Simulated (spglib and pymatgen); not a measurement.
```
Tb5(SiSb)2
1.0
    7.57487    -3.93803     0.00000
    7.57487     3.93803     0.00000
    0.00000     0.00000     7.90296
Tb Si Sb
10 4 4
Direct
  0.95929   0.29329   0.66658
  0.04071   0.70671   0.33342
  0.54071   0.20671   0.16658
  0.45929   0.79329   0.83342
  0.29329   0.95929   0.33342
  0.70671   0.04071   0.66658
  0.20671   0.54071   0.83342
  0.79329   0.45929   0.16658
  0.00000   0.00000   0.00000
  0.50000   0.50000   0.50000
  0.63037   0.36963   0.87065
  0.36963   0.63037   0.12935
  0.86963   0.13037   0.37065
  0.13037   0.86963   0.62935
  0.20522   0.20522   0.00000
  0.79478   0.79478   0.00000
  0.29478   0.29478   0.50000
  0.70522   0.70522   0.50000
```

Task: What is the symmetry of this crystal? Give space group, standard cell and sites.

Result: Orthorhombic, point group mmm, Pearson symbol oS36; the primitive cell holds 18 atoms. Sites, in one of the equivalent choices of origin:

Space group Cmce (No. 64); a = 15.150 Å, b = 7.876 Å, c = 7.903 Å, α = 90.00°, β = 90.00°, γ = 90.00°

```csv
atom,site,symmetry,x,y,z
Tb,16g,1,0.1263,0.3330,0.1666
Tb,4a,2/m..,0.0000,0.0000,0.0000
Si,8f,m..,0.0000,0.1304,0.3706
Sb,8d,2..,0.2052,0.0000,0.0000
```

The structure is the DFT-relaxed one (GGA, GGA+U or r2SCAN) of Materials Project entry mp-1208415. Worked out with spglib and pymatgen to 0.01 Å.
